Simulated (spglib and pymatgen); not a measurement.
Input:

```
CELL_PARAMETERS angstrom
      7.11915    -8.32190     0.00000
      7.11915     8.32190     0.00000
      0.00000     0.00000     7.08940
ATOMIC_POSITIONS crystal
  K  0.07616 0.42384 0.25000
  K  0.92384 0.57616 0.75000
  K  0.42384 0.07616 0.75000
  K  0.57616 0.92384 0.25000
  K  0.67176 0.32824 0.22090
  K  0.32824 0.67176 0.77910
  K  0.82824 0.17176 0.72090
  K  0.17176 0.82824 0.27910
  Na 0.38092 0.38092 0.00000
  Na 0.61908 0.61908 0.00000
  Na 0.11908 0.11908 0.50000
  Na 0.88092 0.88092 0.50000
  In 0.13224 0.13224 0.00000
  In 0.86776 0.86776 0.00000
  In 0.36776 0.36776 0.50000
  In 0.63224 0.63224 0.50000
  Sb 0.85591 0.64409 0.25000
  Sb 0.14409 0.35591 0.75000
  Sb 0.64409 0.85591 0.75000
  Sb 0.35591 0.14409 0.25000
  Sb 0.89423 0.10577 0.20609
  Sb 0.10577 0.89423 0.79391
  Sb 0.60577 0.39423 0.70609
  Sb 0.39423 0.60577 0.29391
```

Question: What is the symmetry of this crystal? Give space group, standard cell and sites.

Answer: Orthorhombic, point group mmm, Pearson symbol oS48; the primitive cell holds 24 atoms. Sites, in one of the equivalent choices of origin:

Space group Cmce (No. 64); a = 14.238 Å, b = 16.644 Å, c = 7.089 Å, α = β = γ = 90.00°

```csv
atom,site,symmetry,x,y,z
K,8e,.2.,0.2500,0.1738,0.2500
K,8f,m..,0.0000,0.3282,0.2209
Na,8d,2..,0.3809,0.0000,0.0000
In,8d,2..,0.1322,0.0000,0.0000
Sb,8e,.2.,0.2500,0.3941,0.2500
Sb,8f,m..,0.0000,0.1058,0.2061
```

The structure is the DFT-relaxed one (GGA, GGA+U or r2SCAN) of Materials Project entry mp-505767. By spglib and pymatgen, symprec 0.01 Å.
